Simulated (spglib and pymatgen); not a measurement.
Simulated powder pattern, Cu Kα, λ = 1.54184 Å (kinematic, ideal powder, no thermal factors, no anomalous dispersion; the 14 strongest lines at most, above 1 %, up to 2θ = 90°):

| 2θ (°) | I/Imax (%) |
|---|---|
| 27.40 | 46 |
| 34.09 | 17 |
| 35.54 | 100 |
| 37.79 | 34 |
| 40.18 | 28 |
| 41.06 | 28 |
| 42.23 | 42 |
| 43.68 | 31 |
| 59.10 | 19 |
| 61.49 | 17 |
| 61.96 | 15 |
| 72.80 | 26 |
| 74.92 | 11 |
| 80.22 | 10 |

Problem. To which candidate does the pattern belong?
A. TmGaNi, Pnma (No. 62), a = 6.7175 Å, b = 4.2317 Å, c = 7.1911 Å, α = β = γ = 90.00°
B. Tm2AlNi2, Immm (No. 71), a = 4.1257 Å, b = 5.3078 Å, c = 8.1166 Å, α = β = γ = 90.00°
C. Tm2GaNi2, Immm (No. 71), a = 4.1443 Å, b = 5.2602 Å, c = 8.0096 Å, α = β = γ = 90.00°
D. Tm3Ga5Ni, P-62m (No. 189), a = b = 6.7592 Å, c = 4.1591 Å, α = β = 90.00°, γ = 120.00°

Solution. C, Tm2GaNi2, Immm (No. 71), a = 4.1443 Å, b = 5.2602 Å, c = 8.0096 Å, α = β = γ = 90.00°

Other candidates: Tm2AlNi2, DFT-relaxed, Materials Project mp-1069611; Tm3Ga5Ni, DFT-relaxed, Materials Project mp-1206164; TmGaNi, DFT-relaxed, Materials Project mp-1101855.

Coordinates from mp-1207025 of the Materials Project (computed, not measured). By spglib and pymatgen, symprec 0.01 Å.
